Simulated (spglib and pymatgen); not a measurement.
The cell below is in an arbitrary setting: basis, origin, orientation and order of atoms are not standard.

```
Na2BeH4
1.0
    0.00000     4.93981     0.00000
   -1.25101     0.00000     6.56827
    3.75461     0.00000     6.56827
Be H Na
2 8 4
Cartesian
 -0.08988   4.63142   7.57551
  2.16217   2.16151  10.43376
 -0.77935   3.29905   4.17046
  1.91965   2.16151   9.01955
  0.34803   3.49388   0.70228
  1.12283   4.63142   6.78916
  0.34803   0.82915   0.70228
  0.15264   4.63142   8.98973
  2.20046   2.16151   4.65185
 -0.77935   1.02397   4.17046
  0.34892   2.16151   5.94074
  2.97437   4.63142   5.50027
  0.86219   2.16151   2.62934
  2.46110   4.63142   8.81166
```

Find the space group, the conventional cell and the occupied Wyckoff positions.

Monoclinic, point group 2/m, Pearson symbol mP14; the primitive cell holds 14 atoms. Sites, in one of the equivalent choices of origin:

Space group P2₁/m (No. 11); a = 5.006 Å, b = 4.940 Å, c = 6.686 Å, α = γ = 90.00°, β = 100.78°

```
atom  site  symmetry       x       y       z
----  ----  --------  ------  ------  ------
Na      2e         m  0.2773  0.2500  0.9706
Na      2e         m  0.2539  0.2500  0.4665
Be      2e         m  0.2793  0.7500  0.2176
H       2e         m  0.0670  0.7500  0.3373
H       2e         m  0.1771  0.7500  0.0023
H       4f         1  0.4534  0.5197  0.2640
```

Coordinates from mp-568987 of the Materials Project (computed, not measured). Analysis: spglib and pymatgen, 0.01 Å.
